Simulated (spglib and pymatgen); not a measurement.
Space group P4/nmm, origin choice 1 (No. 129); a = b = 4.097 Å, c = 8.786 Å, α = β = γ = 90.00°

| atom | site | symmetry | x | y | z |
|---|---|---|---|---|---|
| Zr | 2c | 4mm | 0.5000 | 0.0000 | 0.2636 |
| Sn | 2a | -4m2 | 0.0000 | 0.0000 | 0.0000 |
| Te | 2c | 4mm | 0.0000 | 0.5000 | 0.3806 |

Decompose the zone-centre vibrations into irreducible representations and say which are IR or Raman active.

Point group 4/mmm, 6 atoms in the primitive cell, 18 modes. Γ = 2A1g + B1g + 3Eg + 3A2u + 3Eu. Acoustic: A2u + Eu. IR active: 2A2u + 2Eu. Raman active: 2A1g + B1g + 3Eg. Silent: none. (Labels as in phonopy's character tables, standard setting.)

Structure: Materials Project mp-9289, relaxed with DFT. Worked out with spglib and pymatgen to 0.01 Å.
